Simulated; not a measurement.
**Quick settings and what they miss: Nb₃Si (Pm-3m, 4 atoms in the cell)**

Self-consistent single point.

```xyz
4
Lattice="4.0055 0.0000 0.0000 0.0000 4.0055 0.0000 0.0000 0.0000 4.0055" Properties=species:S:1:pos:R:3 pbc="T T T"
Nb     0.0000     2.0027     2.0027
Nb     2.0027     0.0000     2.0027
Nb     2.0027     2.0027     0.0000
Si     0.0000     0.0000     0.0000
```

Level of theory: PBEsol, default PAW files made with PBE (plane waves).

Base settings: basis.ecutwfc = 420 eV; kpoints.mp_grid.grid = 11 11 11; hamiltonian.xc = pbesol; hamiltonian.pseudopotentials = {kind: paw} (the program's default PAW files); scf.occupations.method = gaussian; scf.occupations.width = 0.1 eV.

Tight run (finer mesh or higher cutoff; not a proven limit): basis.ecutwfc: 420 eV → 590 eV; kpoints.mp_grid.grid: 11 11 11 → 15 15 15; scf.convergence.dr2_threshold: default (1e-07 eV) → 1e-09 eV. It gave Fermi level (on the code's own zero) 17.50 eV; pressure 3.29 GPa.

Quick runs, as changes from the base:
- A: the base itself
- B: basis.ecutwfc: 420 eV → 250 eV; kpoints.mp_grid.grid: 11 11 11 → 3 3 3; hamiltonian.xc: pbesol → lda; scf.convergence.dr2_threshold: default (1e-07 eV) → 0.001 eV [LDA (PW92)]
- C: basis.ecutwfc: 420 eV → 210 eV; kpoints.mp_grid.grid: 11 11 11 → 8 8 8; scf.occupations.method: gaussian → fermi_dirac; scf.occupations.width: 0.1 eV → 0.272 eV; kpoints.mp_grid.shift: default → 0.5 0.5 0.5
- D: basis.ecutwfc: 420 eV → 210 eV; kpoints.mp_grid.grid: 11 11 11 → 2 2 2
- E: basis.ecutwfc: 420 eV → 250 eV; kpoints.mp_grid.grid: 11 11 11 → 1 1 1; scf.occupations.method: gaussian → fermi_dirac; scf.occupations.width: 0.1 eV → 0.5 eV
- F: basis.ecutwfc: 420 eV → 335 eV; kpoints.mp_grid.grid: 11 11 11 → 2 2 2; scf.occupations.method: gaussian → cold; scf.occupations.width: 0.1 eV → 0.5 eV

Energies are extrapolated to zero smearing width, which holds to low order in the width alone.

Dashes: energy of B, another energy zero.

† marks runs with another functional, U, potentials or spin treatment: their distance from the tight run is not a convergence error alone.

The count of work is k-points × plane waves × bands × iterations; it is no time. 

Pressures in the table are the program's without its Pulay estimate, at a fixed set of plane waves; the tight run's value above holds the estimate.

The starting cell comes from a database of computed structures (which also holds hypothetical and non-ambient phases and stackings), without a prior relaxation at this level. Its lattice was rescaled by a random factor within 2.5 % of one. Spin polarisation is off. In the base run, with a pressure of about 3 GPa the cell is away from its equilibrium volume at this level.

| run | energy less tight (meV/atom) | pressure less tight (GPa) | count of work / tight |
|---|---|---|---|
| A | 0.1 | -0.03 | 0.24 |
| B† | – | -23.01 | 0.0080 |
| C | 1303.5 | -62.05 | 0.034 |
| D | 1928.2 | -55.28 | 0.0073 |
| E | -1251.5 | -52.63 | 0.0028 |
| F | 569.4 | 8.04 | 0.012 |

Among the runs at the tight run's level, the energy misses run from 0.1 to 1928.2 meV/atom.

Keys are those of the program.
